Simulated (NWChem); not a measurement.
```json
[
 {"": "A", "SMILES": "C=C[SiH](O)F", "formula": "C2H5FOSi", "geometry optimised at": "B3LYP/6-31G* (spherical d)"},
 {"": "B", "SMILES": "CC(=O)B(O)F", "formula": "C2H4BFO2", "geometry optimised at": "B3LYP/6-31G* (spherical d)"},
 {"": "C", "SMILES": "CC(=O)OBF", "formula": "C2H4BFO2", "geometry optimised at": "B3LYP/6-31G* (spherical d)"},
 {"": "D", "SMILES": "O=CB(F)CO", "formula": "C2H4BFO2", "geometry optimised at": "B3LYP/6-31G* (spherical d)"}
]
```

### Question
Rank by dipole moment, lowest first, as NWChem gives it at PBE0/def2-TZVP. Flexible species stand in one conformer each, which need not be the lowest.

### Answer
D (1.10 D), B (1.65 D), A (2.28 D), C (2.89 D)
